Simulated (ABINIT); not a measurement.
An input for ABINIT 10.8.3 (SiC (F-43m)):

```
acell 3*1.0 Angstrom
rprim 
  -0.000000000000 2.179000000000 2.179000000000
  2.179000000000 -0.000000000000 2.179000000000
  2.179000000000 2.179000000000 -0.000000000000
ntypat 2
znucl 14 6
natom 2
typat 1 2
xred 
  0.000000000000 0.000000000000 0.000000000000
  0.250000000000 0.250000000000 0.250000000000
pp_dirpath "pseudos"
pseudos "Si.upf, C.upf"
ecut 37
ngkpt 6 6 6
nshiftk 1
shiftk 0 0 0
kptopt 1
chksymbreak 0
istwfk *1
occopt 1
irdwfk 1
optdriver 4
nband 99
gwcalctyp 27
ecutsigx 37
symsigma 0
nkptgw 16
kptgw 
  0.0000000000 0.0000000000 0.0000000000
  0.1666666667 0.0000000000 0.0000000000
  0.3333333333 0.0000000000 0.0000000000
  0.5000000000 0.0000000000 0.0000000000
  0.1666666667 0.1666666667 0.0000000000
  0.3333333333 0.1666666667 0.0000000000
  0.5000000000 0.1666666667 0.0000000000
  -0.3333333333 0.1666666667 0.0000000000
  -0.1666666667 0.1666666667 0.0000000000
  0.3333333333 0.3333333333 0.0000000000
  0.5000000000 0.3333333333 0.0000000000
  -0.3333333333 0.3333333333 0.0000000000
  0.5000000000 0.5000000000 0.0000000000
  0.5000000000 0.3333333333 0.1666666667
  -0.3333333333 0.3333333333 0.1666666667
  -0.3333333333 0.5000000000 0.1666666667
bdgw 
  1 14
  1 14
  1 14
  1 14
  1 14
  1 14
  1 14
  1 14
  1 14
  1 14
  1 14
  1 14
  1 14
  1 14
  1 14
  1 14
ecuteps 8
irdscr 1
irdqps 1
indata_prefix "in"
outdata_prefix "out"
tmpdata_prefix "tmp"
```

```sh
OMP_NUM_THREADS=1 mpirun -n 8 abinit run.abi > log
```

**Question.** How long will it take on 8 MPI ranks of Arm Neoverse V1, shared host, and how much memory?

It took 46 s; on shared hardware allow 23 s to 93 s. Peak host memory was 1.8 GiB.

[Paths, hosts, dates, memory and timing lines, banners, echoed tables and standing remarks are left out of the program output.]

[Logs are printed without paths, hosts, clocks, repeated set-up lines and the standing remarks that a program may print on its own settings, such as how far it seeks lower states.]

[Runs of the session that timed out or met a known fault of the program may be left out.]

[Hosts, paths, dates, database ids (printed as entryN), source tags and the programs' standing remarks are cut or masked in the printed files.]

[G0W0 gaps are taken among the corrected bands and points alone; a level outside them can change the order at an edge.]

[Where the unnamed code stands beside ABINIT at settings called matched, ABINIT's density can come from a denser mesh and the files from another edition; pairs whose starting gaps differed by over 0.03 eV were left out, so agreement reads better than it is.]
